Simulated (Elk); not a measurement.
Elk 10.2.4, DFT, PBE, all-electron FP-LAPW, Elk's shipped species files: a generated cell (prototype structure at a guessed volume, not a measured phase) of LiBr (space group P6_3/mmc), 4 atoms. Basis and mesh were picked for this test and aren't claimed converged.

```yaml
cell: 4.06, 4.06, 10.79 Å; 90, 90, 120°
task: ground state
xctype: 20
swidth: 0.001 Hartree
k mesh (ngridk): 6×6×2
maxscl: 100
rgkmax: 7 (default)
empty states an atom (nempty): 4 (default)
epspot (Hartree): 1e-06 (default)
epsengy (Hartree): 0.0001 (default)
k-points after symmetry: 14
largest_matrix_size: 697
valence_states: 36
```

Settings of this run: mixtype = 3, mixsdb = 5, broydpm = [0.4, 0.15], tefvit = true; 4 threads, 1 BLAS thread.

```tsv
loop	total energy (Hartree)	RMS change in potential
1	-4514.74126632	-
2	-5213.20361948	19.27680799
3	-5242.80287933	13.62529803
4	-5179.02740313	1.258495299
5	-5221.41159618	1.170604582
6	-5219.53198406	1.308625264
7	-5217.79250267	1.389131978
8	-5202.51763254	1.482397084
9	-5210.56622862	1.317373652
10	-5218.64550558	0.8204281055
11	-5224.27068126	0.7691677885E-01
12	-5229.20583268	0.1082294556
13	-5228.15002831	0.4685228561E-01
14	-5228.49249972	0.7118201625E-01
…	…	…
51	-5228.73800296	0.7026141798E-03
52	-5228.74070148	0.2199974046E-03
53	-5228.74988995	0.8054104320E-03
54	-5228.74582615	0.4326760699E-03
55	-5228.73487191	0.1784425772E-03
56	-5228.74014880	0.2248618468E-03
57	-5228.78842623	0.1857579028E-02
58	-5228.83160430	0.2943039364E-02
…	…	…
93	-5228.72844897	0.9740099841E-03
94	-5228.73036681	0.8959180816E-03
95	-5228.74496768	0.1099538714E-02
96	-5228.73544689	0.9558716142E-03
97	-5228.73449582	0.4527474321E-03
98	-5228.73168725	0.3401890926E-03
99	-5228.72673522	0.2829212860E-03
100	-5228.73053407	-
```

The run ended without self-consistency in 100 loops.

What should be changed so that self-consistency is reached?

This is not unique; one that fits is tefvit = false (default) (16 self-consistent loops), all else kept. Counts are of single runs.
